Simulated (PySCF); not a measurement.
Gas-phase reaction: c-Si₃H₆ = 2 SiH + SiH₄

Method: PySCF energies (xtb for GFN2) plus ideal-gas RRHO corrections (1 bar). † marks an energy on the PBE0/def2-TZVP geometry and frequencies; other levels use their own. CCSD(T) freezes the core. Open shells (unrestricted): SiH (multiplicity 2, electronic degeneracy 4); the rest are closed-shell singlets. GFN2 has no spin-polarisation term. Spin-orbit splitting is ignored; it lowers the true energy and changes the entropy of SiH. B3LYP is the form with VWN-RPA correlation. c-Si₃H₆: computed as isolated molecules; such fragments, hydroxides, amides, oligomers or adducts are transient or little studied in the gas. CCSD(T) isn't extrapolated to the basis-set limit; its ΔH°(298 K) is 456.5 kJ in def2-SVP and 490.3 kJ in def2-TZVPP. The harmonic model lacks anharmonicity and excited electronic states, which grow with temperature; levels with a mode under 35 cm⁻¹ are left out. Warning, large T1 diagnostic: SiH (CCSD(T)/def2-TZVPP†).

ΔH° and ΔS° at 298 K: B3LYP/def2-TZVP† 469 kJ, 294 J/K; CCSD(T)/def2-SVP† 457 kJ, 294 J/K; CCSD(T)/def2-TZVPP† 490 kJ, 294 J/K; GFN2-xTB 382 kJ, 283 J/K.

Problem. With the heat capacities included, give log10 K (1 bar) at 600, 800, 1200, 1800, 2000 K from B3LYP/def2-TZVP†, CCSD(T)/def2-SVP†, CCSD(T)/def2-TZVPP†, GFN2-xTB.

Solution. 
```json
[
 {"T (K)": "600", "B3LYP/def2-TZVP†": "-25.6", "CCSD(T)/def2-SVP†": "-24.5", "CCSD(T)/def2-TZVPP†": "-27.5", "GFN2-xTB": "-18.6"},
 {"T (K)": "800", "B3LYP/def2-TZVP†": "-15.5", "CCSD(T)/def2-SVP†": "-14.7", "CCSD(T)/def2-TZVPP†": "-16.9", "GFN2-xTB": "-10.5"},
 {"T (K)": "1200", "B3LYP/def2-TZVP†": "-5.6", "CCSD(T)/def2-SVP†": "-5.1", "CCSD(T)/def2-TZVPP†": "-6.5", "GFN2-xTB": "-2.4"},
 {"T (K)": "1800", "B3LYP/def2-TZVP†": "0.9", "CCSD(T)/def2-SVP†": "1.2", "CCSD(T)/def2-TZVPP†": "0.2", "GFN2-xTB": "2.7"},
 {"T (K)": "2000", "B3LYP/def2-TZVP†": "2.1", "CCSD(T)/def2-SVP†": "2.4", "CCSD(T)/def2-TZVPP†": "1.6", "GFN2-xTB": "3.8"}
]
```
